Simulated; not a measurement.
Related cells compared by their Bader charge of Si.

Cell A: a supercell of 128 sites of BN (zinc blende, F-43m) with Si on a B site (4 N at 1.69 Å); an odd number of electrons; spin state with PBE: no moments, k-point mesh 3×3×3.
```yaml
crystal:
  lattice:
    - [10.25213, 0.00000, 0.00000]
    - [5.12606, 8.87860, 0.00000]
    - [5.12606, 2.95953, 8.37083]
  atoms:
    - { symbol: B, position: [0.00019, 0.00013, 0.99991] }
    - { symbol: N, position: [0.06267, 0.06261, 0.06239] }
    - { symbol: B, position: [0.00027, 0.00021, 0.24963] }
    - { symbol: N, position: [0.06275, 0.06269, 0.31229] }
    - { symbol: B, position: [0.00029, 0.00023, 0.49980] }
    - { symbol: N, position: [0.06275, 0.06269, 0.56240] }
    - { symbol: B, position: [0.00027, 0.00021, 0.75001] }
    - { symbol: N, position: [0.06267, 0.06261, 0.81245] }
    - { symbol: B, position: [0.00027, 0.24985, 0.99999] }
    - { symbol: N, position: [0.06275, 0.31251, 0.06247] }
    - { symbol: B, position: [0.00101, 0.24976, 0.24954] }
    - { symbol: N, position: [0.06283, 0.31258, 0.31236] }
    - { symbol: B, position: [0.00101, 0.24976, 0.49983] }
    - { symbol: N, position: [0.06275, 0.31251, 0.56240] }
    - { symbol: B, position: [0.00027, 0.24986, 0.75001] }
    - { symbol: N, position: [0.06260, 0.31255, 0.81249] }
    - { symbol: B, position: [0.00029, 0.50002, 0.00001] }
    - { symbol: N, position: [0.06275, 0.56262, 0.06247] }
    - { symbol: B, position: [0.00101, 0.50005, 0.24954] }
    - { symbol: N, position: [0.06275, 0.56262, 0.31229] }
    - { symbol: B, position: [0.00029, 0.50002, 0.49980] }
    - { symbol: N, position: [0.06112, 0.56264, 0.56242] }
    - { symbol: B, position: [0.99958, 0.49976, 0.75039] }
    - { symbol: N, position: [0.06111, 0.56264, 0.81395] }
    - { symbol: B, position: [0.00027, 0.75023, 0.99999] }
    - { symbol: N, position: [0.06267, 0.81267, 0.06239] }
    - { symbol: B, position: [0.00027, 0.75023, 0.24964] }
    - { symbol: N, position: [0.06260, 0.81271, 0.31233] }
    - { symbol: B, position: [0.99958, 0.75061, 0.49954] }
    - { symbol: N, position: [0.06111, 0.81418, 0.56242] }
    - { symbol: B, position: [0.99958, 0.75061, 0.75039] }
    - { symbol: N, position: [0.06260, 0.81271, 0.81249] }
    - { symbol: B, position: [0.24992, 0.00021, 0.99999] }
    - { symbol: N, position: [0.31257, 0.06269, 0.06247] }
    - { symbol: B, position: [0.24982, 0.00095, 0.24954] }
    - { symbol: N, position: [0.31264, 0.06276, 0.31236] }
    - { symbol: B, position: [0.24982, 0.00095, 0.49983] }
    - { symbol: N, position: [0.31257, 0.06269, 0.56240] }
    - { symbol: B, position: [0.24992, 0.00021, 0.75001] }
    - { symbol: N, position: [0.31261, 0.06254, 0.81249] }
    - { symbol: B, position: [0.24982, 0.24976, 0.00073] }
    - { symbol: N, position: [0.31264, 0.31258, 0.06254] }
    - { symbol: B, position: [0.25019, 0.25013, 0.24991] }
    - { symbol: N, position: [0.31264, 0.31258, 0.31236] }
    - { symbol: B, position: [0.24982, 0.24976, 0.49983] }
    - { symbol: N, position: [0.31239, 0.31233, 0.56256] }
    - { symbol: B, position: [0.24963, 0.24957, 0.75046] }
    - { symbol: N, position: [0.31239, 0.31233, 0.81285] }
    - { symbol: B, position: [0.24982, 0.50005, 0.00072] }
    - { symbol: N, position: [0.31257, 0.56262, 0.06247] }
    - { symbol: B, position: [0.24982, 0.50005, 0.24954] }
    - { symbol: N, position: [0.31239, 0.56278, 0.31211] }
    - { symbol: B, position: [0.24566, 0.49992, 0.49970] }
    - { symbol: N, position: [0.29783, 0.56758, 0.56736] }
    - { symbol: B, position: [0.24566, 0.49992, 0.75485] }
    - { symbol: N, position: [0.31239, 0.56278, 0.81285] }
    - { symbol: B, position: [0.24992, 0.75023, 0.99999] }
    - { symbol: N, position: [0.31261, 0.81271, 0.06232] }
    - { symbol: B, position: [0.24963, 0.75068, 0.24935] }
    - { symbol: N, position: [0.31239, 0.81307, 0.31211] }
    - { symbol: B, position: [0.24566, 0.75507, 0.49970] }
    - { symbol: N, position: [0.31239, 0.81307, 0.56256] }
    - { symbol: B, position: [0.24963, 0.75068, 0.75046] }
    - { symbol: N, position: [0.31261, 0.81271, 0.81249] }
    - { symbol: B, position: [0.50008, 0.00023, 0.00001] }
    - { symbol: N, position: [0.56268, 0.06269, 0.06247] }
    - { symbol: B, position: [0.50011, 0.00095, 0.24954] }
    - { symbol: N, position: [0.56268, 0.06269, 0.31229] }
    - { symbol: B, position: [0.50008, 0.00023, 0.49980] }
    - { symbol: N, position: [0.56270, 0.06105, 0.56242] }
    - { symbol: B, position: [0.49982, 0.99952, 0.75039] }
    - { symbol: N, position: [0.56270, 0.06105, 0.81396] }
    - { symbol: B, position: [0.50011, 0.24976, 0.00073] }
    - { symbol: N, position: [0.56268, 0.31251, 0.06247] }
    - { symbol: B, position: [0.50011, 0.24976, 0.24954] }
    - { symbol: N, position: [0.56285, 0.31233, 0.31210] }
    - { symbol: B, position: [0.49998, 0.24560, 0.49970] }
    - { symbol: N, position: [0.56764, 0.29776, 0.56736] }
    - { symbol: B, position: [0.49998, 0.24560, 0.75485] }
    - { symbol: N, position: [0.56285, 0.31233, 0.81285] }
    - { symbol: B, position: [0.50008, 0.50002, 0.00001] }
    - { symbol: N, position: [0.56270, 0.56264, 0.06083] }
    - { symbol: B, position: [0.49998, 0.49992, 0.24537] }
    - { symbol: N, position: [0.56764, 0.56758, 0.29754] }
    - { symbol: Si, position: [0.50020, 0.50012, 0.49990] }
    - { symbol: N, position: [0.56764, 0.56758, 0.56736] }
    - { symbol: B, position: [0.49998, 0.49992, 0.75485] }
    - { symbol: N, position: [0.56270, 0.56264, 0.81395] }
    - { symbol: B, position: [0.49982, 0.75062, 0.99930] }
    - { symbol: N, position: [0.56270, 0.81418, 0.06083] }
    - { symbol: B, position: [0.49998, 0.75507, 0.24538] }
    - { symbol: N, position: [0.56285, 0.81307, 0.31211] }
    - { symbol: B, position: [0.49998, 0.75507, 0.49970] }
    - { symbol: N, position: [0.56270, 0.81418, 0.56242] }
    - { symbol: B, position: [0.49982, 0.75062, 0.75039] }
    - { symbol: N, position: [0.56263, 0.81265, 0.81243] }
    - { symbol: B, position: [0.75029, 0.00021, 0.99999] }
    - { symbol: N, position: [0.81274, 0.06261, 0.06239] }
    - { symbol: B, position: [0.75029, 0.00021, 0.24963] }
    - { symbol: N, position: [0.81277, 0.06254, 0.31233] }
    - { symbol: B, position: [0.75068, 0.99952, 0.49954] }
    - { symbol: N, position: [0.81424, 0.06105, 0.56242] }
    - { symbol: B, position: [0.75067, 0.99952, 0.75039] }
    - { symbol: N, position: [0.81277, 0.06254, 0.81249] }
    - { symbol: B, position: [0.75030, 0.24986, 0.99999] }
    - { symbol: N, position: [0.81277, 0.31255, 0.06232] }
    - { symbol: B, position: [0.75074, 0.24957, 0.24935] }
    - { symbol: N, position: [0.81313, 0.31233, 0.31211] }
    - { symbol: B, position: [0.75514, 0.24559, 0.49970] }
    - { symbol: N, position: [0.81313, 0.31232, 0.56256] }
    - { symbol: B, position: [0.75074, 0.24957, 0.75046] }
    - { symbol: N, position: [0.81277, 0.31255, 0.81249] }
    - { symbol: B, position: [0.75068, 0.49976, 0.99929] }
    - { symbol: N, position: [0.81424, 0.56264, 0.06083] }
    - { symbol: B, position: [0.75514, 0.49992, 0.24537] }
    - { symbol: N, position: [0.81313, 0.56278, 0.31210] }
    - { symbol: B, position: [0.75513, 0.49992, 0.49970] }
    - { symbol: N, position: [0.81424, 0.56264, 0.56242] }
    - { symbol: B, position: [0.75068, 0.49976, 0.75039] }
    - { symbol: N, position: [0.81271, 0.56257, 0.81243] }
    - { symbol: B, position: [0.75068, 0.75061, 0.99930] }
    - { symbol: N, position: [0.81277, 0.81271, 0.06232] }
    - { symbol: B, position: [0.75074, 0.75068, 0.24935] }
    - { symbol: N, position: [0.81277, 0.81271, 0.31233] }
    - { symbol: B, position: [0.75068, 0.75061, 0.49954] }
    - { symbol: N, position: [0.81271, 0.81265, 0.56234] }
    - { symbol: B, position: [0.75019, 0.75013, 0.74991] }
    - { symbol: N, position: [0.81271, 0.81265, 0.81243] }
```

Cell B: a supercell of 128 sites of BN (zinc blende, F-43m) with Si on a N site (4 B at 1.80–1.87 Å); partly filled levels (a metallic host or states in the gap) with PBE; an odd number of electrons; spin state with PBE: net moment 1.0 μB a cell, k-point mesh 3×3×3.
```
CELL_PARAMETERS angstrom
     10.25213     0.00000     0.00000
      5.12606     8.87860     0.00000
      5.12606     2.95953     8.37083
ATOMIC_POSITIONS crystal
  B  0.00013 0.00017 0.99994
  N  0.06263 0.06262 0.06239
  B  0.00001 0.00075 0.24973
  N  0.06211 0.06383 0.31182
  B  0.99682 0.00325 0.50001
  N  0.06218 0.06372 0.56248
  B  0.00003 0.00039 0.74982
  N  0.06263 0.06261 0.81252
  B  0.00001 0.24995 0.00053
  N  0.06212 0.31204 0.06360
  B  0.00016 0.25010 0.24987
  N  0.06281 0.31273 0.31252
  B  0.00018 0.25010 0.50003
  N  0.06248 0.31242 0.56256
  B  0.00001 0.24995 0.75019
  N  0.06247 0.31242 0.81285
  B  0.99682 0.50024 0.00303
  N  0.06218 0.56270 0.06350
  B  0.00017 0.50025 0.24988
  N  0.06248 0.56278 0.31219
  B  0.99748 0.50009 0.49986
  N  0.05818 0.56284 0.56260
  B  0.99878 0.49953 0.75195
  N  0.05543 0.56207 0.82034
  B  0.00003 0.75004 0.00017
  N  0.06263 0.81275 0.06239
  B  0.00001 0.75041 0.24972
  N  0.06246 0.81308 0.31219
  B  0.99876 0.75218 0.49931
  N  0.05541 0.82057 0.56184
  B  0.99886 0.75090 0.75068
  N  0.06243 0.81273 0.81251
  B  0.25016 0.00011 0.99988
  N  0.31271 0.06260 0.06239
  B  0.25030 0.00326 0.24651
  N  0.31277 0.06373 0.31188
  B  0.25007 0.00275 0.49978
  N  0.31276 0.06291 0.56248
  B  0.25010 0.99998 0.75017
  N  0.31262 0.06201 0.81265
  B  0.25031 0.24674 0.00304
  N  0.31277 0.31210 0.06352
  B  0.25031 0.25010 0.24989
  N  0.31284 0.31243 0.31220
  B  0.25013 0.24747 0.49986
  N  0.31286 0.30825 0.56261
  B  0.24959 0.24874 0.75195
  N  0.31214 0.30531 0.82039
  B  0.25007 0.50000 0.00255
  N  0.31276 0.56270 0.06269
  B  0.25013 0.50009 0.24723
  N  0.31286 0.56285 0.30799
  B  0.23946 0.48965 0.48935
  Si 0.31413 0.56398 0.56378
  B  0.23900 0.48882 0.77900
  N  0.31228 0.56218 0.81851
  B  0.25009 0.75039 0.99975
  N  0.31262 0.81288 0.06177
  B  0.24958 0.75218 0.24850
  N  0.31214 0.82060 0.30509
  B  0.23894 0.77921 0.48858
  N  0.31228 0.81869 0.56197
  B  0.24955 0.75066 0.75045
  N  0.31255 0.81280 0.81258
  B  0.50032 0.00002 0.99980
  N  0.56279 0.06257 0.06236
  B  0.50012 0.00040 0.24974
  N  0.56281 0.06262 0.31235
  B  0.50045 0.99999 0.49981
  N  0.56292 0.06203 0.56234
  B  0.50027 0.99987 0.74999
  N  0.56301 0.06191 0.81272
  B  0.50012 0.24996 0.00018
  N  0.56281 0.31257 0.06240
  B  0.50047 0.24996 0.24973
  N  0.56312 0.31243 0.31221
  B  0.50222 0.24877 0.49932
  N  0.57065 0.30535 0.56187
  B  0.50098 0.24878 0.75069
  N  0.56281 0.31236 0.81252
  B  0.50045 0.50004 0.99977
  N  0.56293 0.56257 0.06180
  B  0.50222 0.49954 0.24854
  N  0.57064 0.56208 0.30515
  B  0.52930 0.48893 0.48875
  N  0.56889 0.56219 0.56198
  B  0.50077 0.49948 0.75046
  N  0.56287 0.56249 0.81260
  B  0.50027 0.75021 0.99965
  N  0.56300 0.81293 0.06169
  B  0.50098 0.75091 0.24857
  N  0.56280 0.81274 0.31214
  B  0.50077 0.75067 0.49926
  N  0.56286 0.81282 0.56227
  B  0.50014 0.75008 0.74986
  N  0.56261 0.81255 0.81233
  B  0.75017 0.00011 0.99989
  N  0.81269 0.06263 0.06240
  B  0.75023 0.00017 0.24984
  N  0.81266 0.06262 0.31235
  B  0.75015 0.00012 0.49988
  N  0.81268 0.06260 0.56242
  B  0.75009 0.00002 0.75003
  N  0.81264 0.06257 0.81250
  B  0.75023 0.25007 0.99995
  N  0.81267 0.31258 0.06240
  B  0.75081 0.24996 0.24974
  N  0.81389 0.31205 0.31183
  B  0.75332 0.24675 0.50002
  N  0.81382 0.31210 0.56248
  B  0.75047 0.24996 0.74983
  N  0.81268 0.31257 0.81253
  B  0.75016 0.50010 0.99989
  N  0.81268 0.56264 0.06239
  B  0.75332 0.50024 0.24654
  N  0.81381 0.56270 0.31188
  B  0.75286 0.50000 0.49979
  N  0.81298 0.56270 0.56248
  B  0.75004 0.50003 0.75017
  N  0.81206 0.56256 0.81267
  B  0.75009 0.75025 0.99980
  N  0.81264 0.81272 0.06235
  B  0.75047 0.75004 0.24974
  N  0.81267 0.81275 0.31235
  B  0.75004 0.75040 0.49981
  N  0.81205 0.81289 0.56234
  B  0.74992 0.75021 0.74999
  N  0.81199 0.81293 0.81271
```

All numbers come from an electronic-structure code, plane waves with PAW, the program's default PAW set, cutoff 420 eV. The structures are at rest with PBE, within the held lattices. Neutral cells; Fermi-Dirac smearing of at most 0.05 eV in the solids, energies taken to zero width. Larger cells are relaxed from a start prepared with the learned potential CHGNet, on a coarser mesh till forces fall under 0.03 eV/Å, which some starts already meet. Cells are local rest points, mostly with their start's symmetry. Spin states are those reached from the starting moments, not proven ground states. Values are for these cell sizes. A dispersion term ran beside these levels; it doesn't touch the electrons. Electrons of density maxima off the nuclei are shared among the atoms. Mean over the atoms, with the range where they differ; positive means electrons lost.

What does PBE give for the Bader charge of Si of each cell (e)?


```tsv
system	PBE
A	3.12
B	2.45
```

With PBE the value of A exceeds that of B by 0.67 e.
